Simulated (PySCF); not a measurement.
Gas-phase reaction: 2 Na2 + O2 ⇌ 2 Na2O

Energies from PySCF, thermal terms from the rigid-rotor harmonic-oscillator model, ideal gas at 1 bar. The comparison is the NASA 1993 polynomial table, which mixes measured and estimated data. After a fit of one offset per element over all species, the range-separated, M06-2X, PBE0/def2-QZVP and CCSD(T)/def2-TZVPP enthalpies, where run, lie to one side of the table for Na2 (-22 kJ/mol), Na2O (+27 kJ/mol): a fault of the table's entry, another state or a shared error of the levels is possible; this was not checked at source. S°(298 K) at PBE0/def2-TZVP differs from the NASA 1993 table for Na2O (+14 J/mol/K); whether the harmonic model or the table's entry is off was not settled. † marks an energy on the PBE0/def2-TZVP geometry and frequencies. MP2 freezes the core. Open shells (unrestricted): O2 (multiplicity 3); the rest are closed-shell singlets. For Na the outer core is correlated in a valence basis, which is rough. MP2 isn't extrapolated to the basis-set limit; its ΔH°(298 K) is -331.2 kJ in def2-SVP and -365.9 kJ in def2-TZVPP. The harmonic model lacks anharmonicity and excited electronic states, which grow with temperature; levels with a mode under 35 cm⁻¹ are left out. Soft modes under 120 cm⁻¹ make the harmonic entropy rough for Na2O. The table's entry may be an old estimate for Na2, Na2O (not checked at source).

```csv
level,"ΔH°(298 K), kJ",minus table,"ΔG°(2500 K), kJ"
table,-366.9,-,-43.7
BLYP/def2-TZVP†,-291.9,75.0,-45.3
MP2/def2-TZVPP†,-365.9,1.0,-119.2
PBE/def2-TZVP†,-253.7,113.2,-7.1
PBE0/def2-QZVP†,-204.5,162.4,42.2
ωB97X-V/def2-TZVP†,-258.1,108.8,-11.4
```
